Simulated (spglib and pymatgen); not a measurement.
Ti₃B₄Mo: one structure

Input:

```cif
data_B4MoTi3
_chemical_formula_sum 'Ti3 B4 Mo1'
_space_group_name_H-M_alt 'P 1'
_space_group_IT_number 1
_cell_length_a 4.54054
_cell_length_b 3.05005
_cell_length_c 6.02817
_cell_angle_alpha 90.000
_cell_angle_beta 90.389
_cell_angle_gamma 90.000
loop_
_space_group_symop_operation_xyz
  'x, y, z'
loop_
_atom_site_label
_atom_site_type_symbol
_atom_site_fract_x
_atom_site_fract_y
_atom_site_fract_z
_atom_site_occupancy
Ti1 Ti 0.87473 0.50000 0.82416 1
Ti2 Ti 0.37922 0.00000 0.67210 1
Ti3 Ti 0.11849 0.00000 0.17863 1
B1 B 0.10174 0.50000 0.47068 1
B2 B 0.39895 0.50000 0.97139 1
B3 B 0.90062 0.00000 0.53073 1
B4 B 0.60276 0.00000 0.03164 1
Mo1 Mo 0.62348 0.50000 0.32066 1
```

Determine the space group and list the independent atoms.

Monoclinic, point group m, Pearson symbol mP8; the primitive cell holds 8 atoms. Sites, in one of the equivalent choices of origin:

Space group Pm (No. 6); a = 4.541 Å, b = 3.050 Å, c = 6.028 Å, α = γ = 90.00°, β = 90.39°

| atom | site | symmetry | x | y | z |
|---|---|---|---|---|---|
| Ti | 1b | m | 0.8747 | 0.5000 | 0.8242 |
| Ti | 1a | m | 0.3792 | 0.0000 | 0.6721 |
| Ti | 1a | m | 0.1185 | 0.0000 | 0.1786 |
| B | 1b | m | 0.1017 | 0.5000 | 0.4707 |
| B | 1b | m | 0.3990 | 0.5000 | 0.9714 |
| B | 1a | m | 0.9006 | 0.0000 | 0.5307 |
| B | 1a | m | 0.6028 | 0.0000 | 0.0316 |
| Mo | 1b | m | 0.6235 | 0.5000 | 0.3207 |

The structure is the DFT-relaxed one (GGA, GGA+U or r2SCAN) of Materials Project entry mp-1217095. Worked out with spglib and pymatgen to 0.01 Å.
